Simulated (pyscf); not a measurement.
PySCF, gas phase, ωB97X-D3(BJ)/def2-SVP geometries. MP2 and CC: frozen core, UHF for open shells. ΔMP2 is the change of the MP2 total energy from the triple- to the quadruple-zeta basis.

Question: What is the homolytic dissociation enthalpy (298 K, CCSD(T)/def2-TZVPP + ΔMP2(QZVPP)) of the P–Si bond of H₂Si=SiH–PH₂, to [HSi=SiH₂]• + PH₂•?

Answer: P–Si to [HSi=SiH₂]• + PH₂•: 61.5 kcal/mol. The radicals are drawn with the spin at the cut bond; how far it spreads was not checked. H₂Si=SiH–PH₂ lies 26.2 kcal/mol over its isomer cyclic H₅PSi₂ (SMILES [SiH2]1[SiH2]P1), and others may lie lower still (electronic energy, ωB97M-D3(BJ)). Other isomers of [HSi=SiH₂]• were not searched in full and may lie lower. The CCSD(T) − MP2 part came from the unnamed code, without density fitting, on the same reference.
